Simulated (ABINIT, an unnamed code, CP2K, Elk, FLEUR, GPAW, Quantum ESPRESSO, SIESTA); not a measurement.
# One structure in several programs: MgPd3 (Pm-3m, 4 atoms in the cell)

Self-consistent single point, at a second geometry (lattice scaled by 0.98). First geometry:

```
MgPd3
1.0
    3.96476     0.00000     0.00000
    0.00000     3.96476     0.00000
    0.00000     0.00000     3.96476
Mg Pd
1 3
Cartesian
  0.00000   0.00000   0.00000
  0.00000   1.98238   1.98238
  1.98238   0.00000   1.98238
  1.98238   1.98238   0.00000
```

Shared settings, as the unnamed code writes them: kpoints.mp_grid.grid = 7 7 7; scf.occupations.method = fermi_dirac; scf.occupations.width = 0.0073 Ry. Potentials and cutoffs stand in the table.

```tsv
code	model	ΔF from the first geometry (meV/atom)	pressure (GPa)	cutoff
CP2K	PBEsol, GPW, DZVP-MOLOPT-SR-GTH basis, GTH-PBE potentials (GTH_POTENTIALS)	3.8	5.56	grid 1000 Ry
GPAW	PBEsol, GPAW PAW datasets PBEsol (made by gpaw-setup)	-9.1	3.00	800 eV
Quantum ESPRESSO	PBEsol, GBRV 1.5 ultrasoft (PBESOL) pseudopotentials	-9.1	3.03	40 Ry
Elk	PBEsol, all-electron FP-LAPW, Elk's shipped species files, LAPW+lo basis	-14.1	–	rgkmax 8
unnamed code	PBEsol, default PAW files made with PBE	-11.1	2.58	30.9 Ry
ABINIT	PBEsol, PAW (JTH v2.0 PBE PAW, files made for PBE)	-11.1	2.43	24 Ha
FLEUR	PBEsol, all-electron FLAPW (FLEUR), scalar-relativistic valence	-9.5	–	Kmax 4.1 1/bohr
SIESTA	GGA PBEsol, numerical atomic orbitals TZP, PseudoDojo PBEsol standard norm-conserving potentials (rewritten from UPF to PSML)	-12.8	2.15	grid 350 Ry
```

A dash marks a value that a program does not give, or that is left out as unsure.

On the unnamed code's run: spin polarisation is off.

The spread over the programs that give each value: ΔF from the first geometry within 17.9 meV/atom; pressure within 3.41 GPa.

CP2K and SIESTA use small atom-centred bases, whose incompleteness enters pressures, forces and empty levels differently from a plane-wave cutoff. Elk and FLEUR treat all electrons, but the usual bases taken here (sphere radii, linearisation, local orbitals, empty states) were not tested for convergence, so the values are no reference for the others. The unnamed code's pressure is given at a fixed set of plane waves, as the other plane-wave codes print theirs; with its correction for the finite basis it is 2.61 GPa. In the pressure, CP2K (by 2.77) lies more than 1 GPa from the median of the plane-wave programs.

The starting cell comes from a database of computed structures (which also holds hypothetical and non-ambient phases and stackings), without a prior relaxation at this level. Its lattice was rescaled by a random factor within 2.5 % of one. For this run, on top of that: lattice scaled by 0.98.

Keys are those of the unnamed code.
